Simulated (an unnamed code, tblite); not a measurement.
Potential energy curve for SMILES C=CC. The C1–C5 bond (C1 also carries H, H, H; C5 carries C, H) is pulled apart rigidly from the PBE0/def2-TZVP optimised geometry.

Methods: GFN2-xTB, 300 K electronic temperature (tblite); MRCISD+Q = FIC MRCISD+Q on CASSCF(2,2)/cc-pVTZ, frozen core (unnamed code).

Energies relative to the lowest point of each curve near equilibrium, in eV; the last columns give the difference from MRCISD+Q:

| R / Å | GFN2-xTB | MRCISD+Q | GFN2-xTB − MRCISD+Q |
|---|---|---|---|
| 1.19 | 2.555 | 2.656 | -0.101 |
| 1.26 | 1.293 | 1.385 | -0.092 |
| 1.35 | 0.396 | 0.456 | -0.061 |
| 1.42 | 0.083 | 0.114 | -0.031 |
| 1.44 | 0.039 | 0.062 | -0.022 |
| 1.49 | 0.000 | 0.000 | 0.000 |
| 1.54 | 0.043 | 0.020 | 0.023 |
| 1.59 | 0.150 | 0.102 | 0.048 |
| 1.62 | 0.238 | 0.175 | 0.063 |
| 1.73 | 0.676 | 0.547 | 0.128 |
| 1.85 | 1.275 | 1.061 | 0.214 |
| 2.02 | 2.192 | 1.842 | 0.350 |
| 2.25 | 3.367 | 2.823 | 0.544 |
| 2.45 | 4.223 | 3.524 | 0.698 |
| 2.68 | 4.982 | 4.128 | 0.854 |
| 2.97 | 5.628 | 4.610 | 1.018 |
| 3.24 | 5.988 | 4.854 | 1.134 |
| 3.63 | 6.244 | 5.010 | 1.234 |
| 4.07 | 6.323 | 5.068 | 1.255 |
| 4.45 | 6.333 | 5.084 | 1.250 |
| 5.25 | 6.336 | 5.091 | 1.245 |

GFN2-xTB is furthest from MRCISD+Q at 4.07 (1.255 eV, above); its mean absolute difference over the points is 0.494 eV.
